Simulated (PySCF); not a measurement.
Gas-phase reaction: GeS + 4 SF₂ → GeF₃ + 5 SF

Method: PySCF energies plus ideal-gas RRHO corrections (1 bar). † marks an energy on the PBE0/def2-TZVP geometry and frequencies; other levels use their own. CCSD(T) freezes the core. 6-31G* has spherical d functions here. Open shells (unrestricted): GeF₃ (multiplicity 2), SF (multiplicity 2, electronic degeneracy 4); the rest are closed-shell singlets. Spin-orbit splitting is ignored; it lowers the true energy and changes the entropy of SF. B3LYP is the form with VWN-RPA correlation. Ge: all electrons, no relativistic terms. GeF₃: computed as isolated molecules; such fragments, hydroxides, amides, oligomers or adducts are transient or little studied in the gas. CCSD(T) isn't extrapolated to the basis-set limit; its ΔH°(298 K) is 195.5 kJ in def2-SVP and 290.9 kJ in def2-TZVPP. The harmonic model lacks anharmonicity and excited electronic states, which grow with temperature; levels with a mode under 35 cm⁻¹ are left out.

| level | ΔE electronic, kJ | ΔH°(298 K), kJ | ΔS°(298 K), J/K | ΔG°(800 K), kJ |
|---|---|---|---|---|
| B3LYP/6-31G* | 263 | 258 | 170 | 121 |
| CCSD(T)/def2-TZVPP† | 296 | 291 | 172 | 151 |
| HF/6-31G* | -48 | -54 | 172 | -194 |
| PBE/def2-SVP | 306 | 302 | 170 | 164 |
| PBE/def2-TZVP† | 366 | 361 | 172 | 221 |
| PBE0/def2-SVP† | 253 | 248 | 172 | 108 |
| PBE0/def2-TZVP | 319 | 315 | 172 | 175 |
| ωB97X-V/def2-TZVP† | 314 | 309 | 172 | 169 |
ΔH° is lowest at HF/6-31G* and highest at PBE/def2-TZVP†. No reference value is set beside these.
